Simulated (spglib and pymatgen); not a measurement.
```cif
data_Ca2Fe2Ge4Mn2
_chemical_formula_sum 'Ca2 Mn2 Fe2 Ge4'
_space_group_name_H-M_alt 'I-4m2'
_space_group_IT_number 119
_space_group_name_Hall 'I -4 -2'
_cell_length_a 3.93716
_cell_length_b 3.93716
_cell_length_c 11.08241
_cell_angle_alpha 90.000
_cell_angle_beta 90.000
_cell_angle_gamma 90.000
loop_
_atom_site_label
_atom_site_type_symbol
_atom_site_symmetry_multiplicity
_atom_site_Wyckoff_symbol
_atom_site_fract_x
_atom_site_fract_y
_atom_site_fract_z
_atom_site_occupancy
Ca1 Ca 2 a 0.00000 0.00000 0.00000 1
Mn1 Mn 2 d 0.50000 0.00000 0.25000 1
Fe1 Fe 2 c 0.00000 0.50000 0.25000 1
Ge1 Ge 4 e 0.00000 0.00000 0.37837 1
```

Problem. Which lines does a powder of this crystal give with Cu Kα1 radiation (λ = 1.54056 Å)?

Solution. Simulated powder pattern, Cu Kα1, λ = 1.54056 Å (kinematic, ideal powder, no thermal factors, no anomalous dispersion; the 30 strongest lines at most, above 1 %, up to 2θ = 90°):

```json
[
 {"2θ (°)": "15.98", "I/Imax (%)": "32", "hkl": "(002)"},
 {"2θ (°)": "23.97", "I/Imax (%)": "47", "hkl": "(101)"},
 {"2θ (°)": "32.12", "I/Imax (%)": "15", "hkl": "(110)"},
 {"2θ (°)": "33.23", "I/Imax (%)": "94", "hkl": "(103)"},
 {"2θ (°)": "36.07", "I/Imax (%)": "100", "hkl": "(112)"},
 {"2θ (°)": "46.07", "I/Imax (%)": "86", "hkl": "(200)"},
 {"2θ (°)": "46.19", "I/Imax (%)": "91", "hkl": "(114)"},
 {"2θ (°)": "47.01", "I/Imax (%)": "44", "hkl": "(105)"},
 {"2θ (°)": "49.07", "I/Imax (%)": "6.6", "hkl": "(202)"},
 {"2θ (°)": "49.29", "I/Imax (%)": "3.1", "hkl": "(006)"},
 {"2θ (°)": "52.59", "I/Imax (%)": "12", "hkl": "(211)"},
 {"2θ (°)": "57.98", "I/Imax (%)": "36", "hkl": "(213)"},
 {"2θ (°)": "60.06", "I/Imax (%)": "14", "hkl": "(116)"},
 {"2θ (°)": "63.26", "I/Imax (%)": "1.8", "hkl": "(107)"},
 {"2θ (°)": "67.20", "I/Imax (%)": "26", "hkl": "(220)"},
 {"2θ (°)": "67.56", "I/Imax (%)": "13", "hkl": "(008)"},
 {"2θ (°)": "67.93", "I/Imax (%)": "28", "hkl": "(215)"},
 {"2θ (°)": "69.58", "I/Imax (%)": "2.1", "hkl": "(222)"},
 {"2θ (°)": "69.76", "I/Imax (%)": "4.1", "hkl": "(206)"},
 {"2θ (°)": "72.46", "I/Imax (%)": "2.3", "hkl": "(301)"},
 {"2θ (°)": "76.44", "I/Imax (%)": "2.7", "hkl": "(310)"},
 {"2θ (°)": "76.79", "I/Imax (%)": "2.6", "hkl": "(118)"},
 {"2θ (°)": "77.05", "I/Imax (%)": "7.4", "hkl": "(303)"},
 {"2θ (°)": "78.71", "I/Imax (%)": "17", "hkl": "(312)"},
 {"2θ (°)": "81.73", "I/Imax (%)": "1.8", "hkl": "(217)"},
 {"2θ (°)": "81.90", "I/Imax (%)": "2.5", "hkl": "(109)"},
 {"2θ (°)": "85.42", "I/Imax (%)": "28", "hkl": "(314)"},
 {"2θ (°)": "85.67", "I/Imax (%)": "25", "hkl": "(208)"},
 {"2θ (°)": "86.02", "I/Imax (%)": "7.1", "hkl": "(305)"},
 {"2θ (°)": "87.72", "I/Imax (%)": "2.1", "hkl": "(226)"}
]
```

The structure is the DFT-relaxed one (GGA, GGA+U or r2SCAN) of Materials Project entry mp-1227251. Analysis: spglib and pymatgen, 0.01 Å.
